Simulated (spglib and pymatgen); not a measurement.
Space group P4/mmm (No. 123); a = b = 4.630 Å, c = 7.407 Å, α = β = γ = 90.00°

```tsv
atom	site	symmetry	x	y	z
Ho	1a	4/mmm	0.0000	0.0000	0.0000
In	1c	4/mmm	0.5000	0.5000	0.0000
In	4i	2mm.	0.0000	0.5000	0.3002
Rh	1b	4/mmm	0.0000	0.0000	0.5000
```

Problem. List the strongest reflections for Cu Kα radiation (λ = 1.54184 Å).

Solution. Simulated powder pattern, Cu Kα, λ = 1.54184 Å (kinematic, ideal powder, no thermal factors, no anomalous dispersion; the 30 strongest lines at most, above 1 %, up to 2θ = 90°):

```tsv
2θ (°)	d (Å)	I/Imax (%)	hkl
19.17	4.630	10	(100)
22.65	3.926	2.3	(101)
27.24	3.274	1.2	(110)
29.84	2.995	30	(111)
30.92	2.892	6.3	(102)
36.39	2.469	13	(003)
36.63	2.453	100	(112)
38.90	2.315	53	(200)
43.71	2.071	2.5	(210)
46.04	1.971	3.6	(113)
49.20	1.852	5.1	(004)
50.49	1.807	3.3	(212)
53.28	1.719	1.4	(104)
54.32	1.689	17	(203)
56.19	1.637	18	(220)
57.15	1.612	2.8	(114)
64.43	1.446	8.9	(204)
64.92	1.436	6.5	(311)
67.90	1.380	1.3	(214)
68.81	1.364	8.0	(223)
68.96	1.362	30	(312)
69.66	1.350	10	(115)
75.49	1.259	1.5	(313)
76.31	1.248	1.5	(205)
77.28	1.235	1.3	(006)
77.89	1.227	5.1	(224)
83.51	1.158	5.6	(400)
84.32	1.149	1.9	(314)
89.15	1.098	1.0	(225)
```

Structure: Materials Project mp-12940, relaxed with DFT. (spglib and pymatgen; tolerance 0.01 Å.)
